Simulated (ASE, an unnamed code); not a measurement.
**Convergence of a linear-scaling basis for (28,0) 1T-SnS2 nanotube (335 atoms)**

Aim: test how closely localised support functions follow the reference on (28,0) 1T-SnS2 nanotube (335 atoms), and at what cost. A setting counts as converged where the r.m.s. difference of forces stays under 1 % of the r.m.s. force.

Method: Kohn-Sham DFT, PBE+D3(BJ), PAW (set soft_2), plane waves, in the unnamed code.

## (1) The structure

The cell holds 335 atoms: 112 Sn and 223 S. Cell: a = 47.491 Å, b = 47.491 Å, c = 12.644 Å, α = 90.0°, β = 90.0°, γ = 90.0°. It derives from SnS2 (1T-SnS2). 1T-SnS2 sheet (a = 3.65 Å) rolled into a (28,0) tube of diameter 32.53 Å, 2 periods, 12 Å of vacuum, one S removed; every coordinate displaced by a Gaussian of 0.03 Å. Vacuum lies along a and b. The structure repeats along c.

What the set-up can't give: Beside vacuum, support functions can miss their usual error bounds without a warning. Only the Γ point is sampled, in a cell whose periodic width is 13 Å.

## (2) Plane-wave single point

This run is the reference for what follows, at a cutoff of 420 eV.

Input file input.yaml:

```yaml
crystal:
  lattice:
    - [47.49127, 0.0, 0.0]
    - [0.0, 47.49127, 0.0]
    - [0.0, 0.0, 12.64397]
  atoms:
    - { symbol: Sn, position: [0.84313, 0.49998, 0.99983] }
    - { symbol: S, position: [0.87354, 0.50009, 0.1662] }
    - { symbol: S, position: [0.8088, 0.5344, 0.08336] }
    - { symbol: Sn, position: [0.83257, 0.57662, 0.99876] }
    - { symbol: S, position: [0.86449, 0.58226, 0.17132] }
    - { symbol: S, position: [0.79376, 0.60437, 0.07922] }
    - { symbol: Sn, position: [0.84042, 0.53866, 0.24792] }
    - { symbol: S, position: [0.87142, 0.54203, 0.41145] }
    - { symbol: S, position: [0.80395, 0.56918, 0.33636] }
    - { symbol: Sn, position: [0.80821, 0.64893, 0.00121] }
    - { symbol: S, position: [0.83702, 0.66153, 0.16627] }
    - { symbol: S, position: [0.76351, 0.66602, 0.08475] }
    - { symbol: Sn, position: [0.82205, 0.61349, 0.24709] }
    - { symbol: S, position: [0.8527, 0.62316, 0.41843] }
    - { symbol: S, position: [0.78154, 0.635, 0.33749] }
    - { symbol: Sn, position: [0.76797, 0.71376, 0.99832] }
    - { symbol: S, position: [0.79243, 0.73407, 0.16746] }
    - { symbol: S, position: [0.71954, 0.71996, 0.08115] }
    - { symbol: Sn, position: [0.78973, 0.68268, 0.25258] }
    - { symbol: S, position: [0.8179, 0.69836, 0.42251] }
    - { symbol: S, position: [0.74272, 0.6932, 0.33357] }
    - { symbol: Sn, position: [0.7135, 0.76875, 0.9996] }
    - { symbol: S, position: [0.73389, 0.79209, 0.16728] }
    - { symbol: S, position: [0.66597, 0.76329, 0.08479] }
    - { symbol: Sn, position: [0.74159, 0.74203, 0.25296] }
    - { symbol: S, position: [0.76457, 0.76336, 0.41906] }
    - { symbol: S, position: [0.69472, 0.74396, 0.33656] }
    - { symbol: Sn, position: [0.64902, 0.80965, 0.0028] }
    - { symbol: S, position: [0.6621, 0.83714, 0.16653] }
    - { symbol: S, position: [0.60232, 0.79433, 0.087] }
    - { symbol: Sn, position: [0.682, 0.79009, 0.25275] }
    - { symbol: S, position: [0.69839, 0.81734, 0.41817] }
    [... 297 atom lines left out ...]
    - { symbol: Sn, position: [0.82436, 0.38659, 0.75229] }
    - { symbol: S, position: [0.85294, 0.37565, 0.91896] }
    - { symbol: S, position: [0.80267, 0.43105, 0.8287] }
    - { symbol: Sn, position: [0.84017, 0.46082, 0.74624] }
    - { symbol: S, position: [0.87173, 0.45774, 0.91644] }
    - { symbol: S, position: [0.80992, 0.49928, 0.83501] }
kpoints:
  mp_grid: { grid: [1, 1, 1] }
hamiltonian:
  xc: pbe
  dispersion: d3bj
scf:
  occupations: { method: fermi_dirac, width: 0.05 }
output:
  forces: true
  populations: true
  dos:
    method: { smearing: { sigma: 0.15 } }
    de: 0.1
    projected: { site_lists: { S: [S], Sn: [Sn] } }
  eigenvalues: true
```

Launch:

```sh
> dft run input.yaml --threads 32 --pin off --max-ram 143360MiB --backend cuda --events-out ev --progress --plain --runs-dir out
```

Numbers of over 12 decimals in the logs are rounded to 6 here.

The log of the run:

```text
Engine: dft, aarch64-unknown-linux-gnu
Pseudopotentials: kind: paw
Pseudopotential: Sn, paw, valence charge 14, recommended cutoff 420 eV (normal), Sn.paw
Pseudopotential: S, paw, valence charge 6, recommended cutoff 420 eV (normal), S.paw
[... 5 lines on functional and potentials left out ...]
device memory: the entry about to start is reckoned to put 105.9 GiB on a device that reports 182.5 GiB free
GPU FFT provider: cuFFT
GPU libraries: cuBLAS 13.8.1, cuFFT 12.4.0, cuSOLVER 12.3.2
GPU matrix products: emulated (plane waves: as basis.precision tells), large ones in fixed point in workspaces of 1.00 GiB
Crystal: 335 atoms, lattice volume = 28517.472 Å³
Basis set: ecut = 420 eV, 557175 PW (Γ), exchange–correlation on 640×640×180 points (8 copies of the dense FFT grid, shifted against one another)
Bands: 1788, of which v1, the nominal top of the filled ones, is band 1453 counted from 1 (1452 counted from 0)
Symmetry: 1 space group operations
Space group: P1 (ITA 1), of the structure as read, at distance tolerance 3.1e-4 Å
k-points: 1
[... 5 lines on functional and potentials left out ...]
Initial density: superposition of atomic densities (neutral atoms: chi_scale 0, normalization atom), corrected by the library's trained network
Initial wavefunctions: pseudopotential atomic-orbital guess
GPU buffer pool allocated for 9216000 grid points (all kernels)
GPU transforms: local potential and band sums: pruned to the plane-wave sphere, on 320×320×90
GPU projectors: on the FFT box's points about the atoms, with room for 2531130 of them (16 bands a pass); a geometry past the room, sums that fail their trial, or a want of GPU memory keeps the tables, and a block in half precision can take them where they are the faster
Functional: x = pbe(κ = 0.804, μ = 0.219515), c = pbe(β = 0.066725)
SCF iter   1: F=—  HF=-876057.472824 eV  |F-HF|=—  |Δ(HF+E_count)|=         —  Δρ=1.18e-3  dr2=1.60e0  ethr=1.77e-3  ⟨swp⟩=8.0  Hψ=8288  notcnv=0  defer=138
preconditioner: auto → Resta (q_TF=auto, 1.865 Å⁻¹)  ε∞=2.0  [insulator: Δε(μ)=0.532 eV  Ē_g=9.325 eV  σ=0.050 eV  W_gap=0.99  n_scr=3090 (ndim 8)  ℏωp=9.3 eV  f_vac=0.703  D(μ)=0.52/eV (n_scr^D=0)  ε∞_Penn≈2.0  vacuum switching on, ρ_ref=6.3e-3 e/Å³]
SCF iter   2: F=—  HF=-876057.282187 eV  |F-HF|=—  |Δ(HF+E_count)|=   1.91e-1  Δρ=1.07e-3  dr2=4.21e0  ethr=5.50e-5  ⟨swp⟩=3.0  Hψ=3271  notcnv=0  defer=239
preconditioner: auto → LDOS  [metal: Δε(μ)=0.097 eV  Ē_g=9.329 eV  σ=0.050 eV  W_gap=0.41  n_scr=3090 (ndim 8)  ℏωp=9.3 eV  f_vac=0.704  D(μ)=25.80/eV (n_scr^D=28)  β→1.0]
SCF iter   3: F=—  HF=-876057.215388 eV  |F-HF|=—  |Δ(HF+E_count)|=   6.68e-2  Δρ=4.89e-4  dr2=3.41e-1  ethr=5.50e-5  ⟨swp⟩=3.0  Hψ=3734  notcnv=0  defer=223
SCF iter   4: F=—  HF=-876057.166296 eV  |F-HF|=—  |Δ(HF+E_count)|=   4.91e-2  Δρ=2.49e-4  dr2=9.03e-2  ethr=1.17e-5  ⟨swp⟩=2.0  Hψ=2346  notcnv=0  defer=223
SCF iter   5: F=—  HF=-876057.157186 eV  |F-HF|=—  |Δ(HF+E_count)|=   9.11e-3  Δρ=1.35e-4  dr2=3.81e-2  ethr=3.11e-6  ⟨swp⟩=2.0  Hψ=2695  notcnv=0  defer=223
SCF iter   6: F=—  HF=-876057.157640 eV  |F-HF|=—  |Δ(HF+E_count)|=   4.54e-4  Δρ=5.28e-5  dr2=8.17e-3  ethr=1.31e-6  ⟨swp⟩=2.0  Hψ=2136  notcnv=0  defer=223
SCF iter   7: F=—  HF=-876057.144100 eV  |F-HF|=—  |Δ(HF+E_count)|=   1.35e-2  Δρ=3.11e-5  dr2=3.00e-3  ethr=2.81e-7  ⟨swp⟩=3.0  Hψ=2007  notcnv=0  defer=223
SCF iter   8: F=—  HF=-876057.148366 eV  |F-HF|=—  |Δ(HF+E_count)|=   4.27e-3  Δρ=1.68e-5  dr2=7.85e-4  ethr=1.03e-7  ⟨swp⟩=3.0  Hψ=2236  notcnv=0  defer=223
SCF iter   9: F=—  HF=-876057.143671 eV  |F-HF|=—  |Δ(HF+E_count)|=   4.70e-3  Δρ=1.16e-5  dr2=3.31e-4  ethr=2.70e-8  ⟨swp⟩=3.0  Hψ=2403  notcnv=0  defer=223
SCF iter  10: F=—  HF=-876057.152974 eV  |F-HF|=—  |Δ(HF+E_count)|=   9.30e-3  Δρ=6.64e-6  dr2=9.96e-5  ethr=1.14e-8  ⟨swp⟩=2.0  Hψ=2106  notcnv=0  defer=223
SCF iter  11: F=—  HF=-876057.152773 eV  |F-HF|=—  |Δ(HF+E_count)|=   2.01e-4  Δρ=4.84e-6  dr2=5.89e-5  ethr=3.43e-9  ⟨swp⟩=2.0  Hψ=2252  notcnv=0  defer=223
SCF iter  12: F=—  HF=-876057.152777 eV  |F-HF|=—  |Δ(HF+E_count)|=   4.14e-6  Δρ=2.60e-6  dr2=2.25e-5  ethr=2.03e-9  ⟨swp⟩=2.0  Hψ=1915  notcnv=0  defer=223
SCF iter  13: F=—  HF=-876057.152774 eV  |F-HF|=—  |Δ(HF+E_count)|=   3.64e-6  Δρ=1.84e-6  dr2=1.08e-5  ethr=7.74e-10  ⟨swp⟩=2.0  Hψ=1888  notcnv=0  defer=223
SCF iter  14: F=—  HF=-876057.152770 eV  |F-HF|=—  |Δ(HF+E_count)|=   3.57e-6  Δρ=1.51e-6  dr2=4.67e-6  ethr=3.72e-10  ⟨swp⟩=2.0  Hψ=1995  notcnv=0  defer=223
SCF iter  15: F=—  HF=-876057.152771 eV  |F-HF|=—  |Δ(HF+E_count)|=   9.69e-7  Δρ=9.77e-7  dr2=1.55e-6  ethr=1.61e-10  ⟨swp⟩=2.0  Hψ=2240  notcnv=0  defer=223
SCF iter  16: F=—  HF=-876057.152772 eV  |F-HF|=—  |Δ(HF+E_count)|=   1.10e-6  Δρ=5.58e-7  dr2=4.76e-7  ethr=5.34e-11  ⟨swp⟩=3.0  Hψ=2405  notcnv=0  defer=223
SCF iter  17: F=—  HF=-876057.152773 eV  |F-HF|=—  |Δ(HF+E_count)|=   3.45e-7  Δρ=3.35e-7  dr2=2.37e-7  ethr=1.64e-11  ⟨swp⟩=2.0  Hψ=2458  notcnv=0  defer=223
SCF iter  18: F=—  HF=-876057.152773 eV  |F-HF|=—  |Δ(HF+E_count)|=   7.59e-8  Δρ=2.25e-7  dr2=1.48e-7  ethr=8.16e-12  ⟨swp⟩=2.0  Hψ=2141  notcnv=0  defer=223
SCF iter  19: F=-876057.152773 eV  HF=-876057.152773 eV  |F-HF|=4.49e-8  |Δ(HF+E_count)|=   3.35e-8  Δρ=1.00e-7  dr2=5.78e-8  ethr=3.44e-12  ⟨swp⟩=30.0  Hψ=10404  notcnv=0
SCF 1 converged in 19 iterations: F = -876057.152773 eV  dr2 = 5.78e-8
  greatest PAW one-centre occupation: 0.993 electrons in one spin orbital (limit 2), on the Sn atom at site 269 (counted from 0), in its partial waves of l = 2
SCF converged after 19 iterations
Free energy (F): -876057.152773 eV
Harris-Foulkes:  -876057.152773 eV  (|F-HF|=4.49e-8)
Internal energy: -876057.105366 eV  (E = F + TS)
E sigma→0 (E₀):  -876057.129069 eV
Entropy (-TS):   -0.047407 eV (-0.142 meV/atom)
Fermi energy:    -1.980216 eV
--- Per-component energies (eV) ---
  E_band       = -41119.283352
  E_kinetic    = 44802.468689
  E_local      = -1918475.322428  (includes V_loc(G=0)·N_el)
  E_nonlocal   = 2999.299535
  E_hartree    = 950782.892478
  E_xc         = -64275.371508
  E_vxc        = -30016.174983  (∫ρ·V_xc dr)
  E_paw        = -597848.480287  (= ΣΔE_a)
  E_vpaw       = -41995.312314  (= ΣTr[D̂ρ^β])
  E_aug_tail   = 0.000306  (compensation charges beyond the density's cutoff)
  E_ewald      = 706036.264961
  E_disp       = -78.857111  (pairwise vdW)
  E_smearing   = -0.047407  (= −TS)
  E_closure    = 0.000000  (closes the sum)
  Σ components = -876057.152773   (vs F -876057.152773, Δ=0.00e0)
--- Forces (eV/Å), atoms counted from 1 ---
[... 335 lines of forces left out ...]
  max |Σ_I F_I| component: 3.57e-5 eV/Å
--- Band table (eV) ---
[... left out ...]
--- Löwdin populations: 335 sites ---
  site symbol       q [e]
[... 335 lines, one an atom, left out ...]
  spilling = 0.005938 (of n_electrons = 2906.000000)
```

It took 30 s on 1 × NVIDIA GB200 with 32 threads of Arm Neoverse V2, shared host; peak memory 10 GiB; 87 s of CPU time.

That memory is the host's; the program planned up to 106 GiB on the GPU. Forces of this run were stored rounded, and per-atom blocks of the log weren't kept.

The run gave:

* free energy: -876057.1528 eV
* free energy per atom: -2615.0960 eV/atom
* SCF cycles: 19
* r.m.s. force component: 0.3687 eV/Å
* longest force: 1.662 eV/Å
* Fermi energy: -1.98 eV
* spacing of highest filled and lowest empty level: 0.3411 eV
* levels partly filled by over 2 per cent: 2
* spilling of the projection: 0.005938

Neighbours are counted within 3.08 Å (S-Sn).

Length of the force by element and coordination:

```csv
element,coordination,atoms,mean length of the force (eV/Å),spread,least,most
S,all,223,0.474,0.246,0.0408,1.37
Sn,all,112,0.738,0.327,0.191,1.66
Sn,5,3,0.446,0.0921,0.356,0.572
Sn,6,109,0.746,0.327,0.191,1.66
```

Löwdin charges by element and coordination (they lack the spilled electrons, 0.052 e an atom on average):

| element | coordination | atoms | mean charge (e) | spread | least | most |
| --- | --- | --- | --- | --- | --- | --- |
| S | all | 223 | -0.328 | 0.0129 | -0.365 | -0.291 |
| Sn | all | 112 | 0.807 | 0.0205 | 0.671 | 0.825 |
| Sn | 5 | 3 | 0.692 | 0.019 | 0.671 | 0.717 |
| Sn | 6 | 109 | 0.810 | 0.0071 | 0.794 | 0.825 |

States in the cell by windows of 1 eV, zero at the Fermi level; some projections on atomic orbitals stand beside the total:

| from (eV) | to (eV) | total | S p | Sn p | Sn s | S s |
| --- | --- | --- | --- | --- | --- | --- |
| -10 | -9 | 0.0 | 0.0 | 0.0 | 0.0 | 0.0 |
| -9 | -8 | 50.0 | 19.2 | 0.2 | 27.2 | 2.9 |
| -8 | -7 | 85.3 | 31.7 | 0.6 | 40.5 | 11.7 |
| -7 | -6 | 88.1 | 33.5 | 0.4 | 30.5 | 23.0 |
| -6 | -5 | 103.9 | 63.7 | 32.2 | 0.9 | 5.3 |
| -5 | -4 | 181.3 | 122.0 | 46.7 | 1.3 | 8.0 |
| -4 | -3 | 238.5 | 177.3 | 47.8 | 2.0 | 8.3 |
| -3 | -2 | 226.2 | 201.7 | 16.8 | 1.0 | 3.2 |
| -2 | -1 | 358.9 | 343.7 | 6.8 | 0.7 | 1.7 |
| -1 | 0 | 7.7 | 6.4 | 0.6 | 0.4 | 0.0 |
| 0 | 1 | 64.7 | 35.4 | 1.8 | 22.7 | 0.7 |
| 1 | 2 | 158.8 | 88.0 | 7.8 | 55.0 | 2.4 |
| 2 | 3 | 8.2 | 0.8 | 4.4 | 0.4 | 1.7 |
| 3 | 4 | 103.5 | 19.0 | 58.9 | 0.9 | 11.8 |

Between -23 and -10 eV lie 1566 more states.

Not all projections were asked for or kept, so they needn't add up to the total.

The levels nearest the highest filled one (over half full), pooled over k-points and spins:

| level less the highest filled one (eV) | occupation |
| --- | --- |
| -0.911 | 2 |
| -0.884 | 2 |
| -0.849 | 2 |
| -0.833 | 2 |
| -0.740 | 2 |
| 0 | 1.90 |
| 0.341 | 0.041 |
| 0.365 | 0.026 |
| 0.403 | 0.012 |
| 0.432 | 0.007 |
| 0.465 | 0.004 |
| 0.472 | 0.003 |

Mean Löwdin charges: S -0.33, Sn +0.81 e (they miss 0.59 % of the electrons, so they add up to more than the cell's charge). Within 0.4 eV of the Fermi level the largest share is S p (59 % of the projected weight).

## (3) Local order

Bonds and neighbours are counted at the geometry of the runs.

Normalised to the volume that the atoms fill. g(r), total and by pair (bins of 0.1 Å):

```
r (Å)  total    S-S   S-Sn  Sn-Sn
 2.35   0.00   0.00   0.00   0.00
 2.45   3.19   0.00   7.16   0.00
 2.55  14.00   0.00  31.50   0.00
 2.65   8.03   0.00  18.00   0.00
 2.75   0.27   0.00   0.61   0.00
 2.85   0.00   0.00   0.00   0.00
 2.95   0.00   0.00   0.00   0.00
 3.05   0.00   0.00   0.00   0.00
 3.15   0.03   0.06   0.00   0.00
 3.25   0.97   2.19   0.00   0.00
 3.35   1.52   3.42   0.00   0.00
 3.45   0.23   0.52   0.00   0.00
 3.55   5.46  10.50   0.00   7.09
 3.65  11.30  14.40   0.00  44.00
 3.75   4.00   7.52   0.00   6.01
 3.85   0.29   0.66   0.00   0.00
 3.95   1.28   2.88   0.00   0.00
 4.05   0.45   1.01   0.00   0.00
 4.15   0.01   0.00   0.03   0.00
 4.25   0.83   0.00   1.87   0.00
 4.35   2.23   0.00   5.02   0.00
 4.45   2.25   0.00   5.06   0.00
 4.55   1.86   0.00   4.19   0.00
 4.65   1.29   0.00   2.91   0.00
 4.75   0.01   0.00   0.03   0.00
 4.85   0.00   0.00   0.00   0.00
 4.95   0.00   0.00   0.00   0.00
 5.05   0.54   1.22   0.00   0.00
 5.15   2.43   5.48   0.00   0.00
 5.25   0.21   0.48   0.00   0.00
 5.35   0.01   0.00   0.02   0.00
 5.45   0.85   0.00   1.92   0.00
 5.55   1.09   0.00   2.44   0.00
 5.65   1.62   0.00   3.63   0.00
 5.75   2.69   0.15   5.88   0.00
 5.85   3.34   2.49   5.03   0.00
 5.95   1.80   0.99   3.06   0.00
 6.05   0.42   0.00   0.95   0.00
 6.15   0.11   0.20   0.02   0.12
 6.25   3.52   6.02   0.00   7.60
 6.35   4.09   6.40   0.00  11.30
 6.45   0.09   0.18   0.00   0.11
 6.55   0.42   0.94   0.00   0.00
 6.65   0.51   1.15   0.00   0.00
```

Bonds by pair of elements; cutoffs follow the first minimum of g(r), held within bounds set by covalent radii, and pairs that aren't listed don't count as bonded:

| pair A-B | cutoff (Å) | bonds | mean length (Å) | spread (Å) | shortest (Å) | B about A | A about B |
| --- | --- | --- | --- | --- | --- | --- | --- |
| S-Sn | 3.08 | 669 | 2.58 | 0.06 | 2.41 | 3 | 5.97 |

How many atoms have how many bonded neighbours:

```
element  mean    3  5    6
      S     3  223  0    0
     Sn  5.97    0  3  109
```

Bond angles, per cent of each kind in bins of 5°:

| angle (°) | S-Sn-S | Sn-S-Sn |
| --- | --- | --- |
| 75–80 | 0.2 | 0.0 |
| 80–85 | 6.3 | 0.0 |
| 85–90 | 35.1 | 45.9 |
| 90–95 | 31.8 | 53.5 |
| 95–100 | 6.2 | 0.6 |
| 100–105 | 0.4 | 0.0 |
| 105–110 | 0.0 | 0.0 |
| 110–115 | 0.0 | 0.0 |
| 115–120 | 0.0 | 0.0 |
| 120–125 | 0.0 | 0.0 |
| 125–130 | 0.0 | 0.0 |
| 130–135 | 0.0 | 0.0 |
| 135–140 | 0.0 | 0.0 |
| 140–145 | 0.0 | 0.0 |
| 145–150 | 0.0 | 0.0 |
| 150–155 | 0.0 | 0.0 |
| 155–160 | 0.0 | 0.0 |
| 160–165 | 0.0 | 0.0 |
| 165–170 | 2.6 | 0.0 |
| 170–175 | 10.6 | 0.0 |
| 175–180 | 6.7 | 0.0 |

Bond angles (no mean is given where the spread exceeds 20°):

```
  angle  count  mean (°)  spread (°)
 S-Sn-S   1665         -           -
Sn-S-Sn    669      90.3         2.2
```

Bond length by coordination (bonds to H left out):

```csv
element,coordination,atoms,mean bond length (Å)
Sn,5,3,2.57
Sn,6,109,2.58
```

First main peaks of g(r), for some of the pairs, lie near 3.64 Å (S-S), 2.57 Å (S-Sn) and 3.65 Å (Sn-Sn). By these cutoffs all S atoms have 3 and 97 % of Sn atoms have 6 bonded neighbours.

(Continued in part 2 of 2.)

[Logs are printed without paths, hosts, clocks, repeated set-up lines and the standing remarks that a program may print on its own settings, such as how far it seeks lower states.]

[Hosts, paths, dates, database ids (printed as entryN), source tags and the programs' standing remarks are cut or masked in the printed files.]
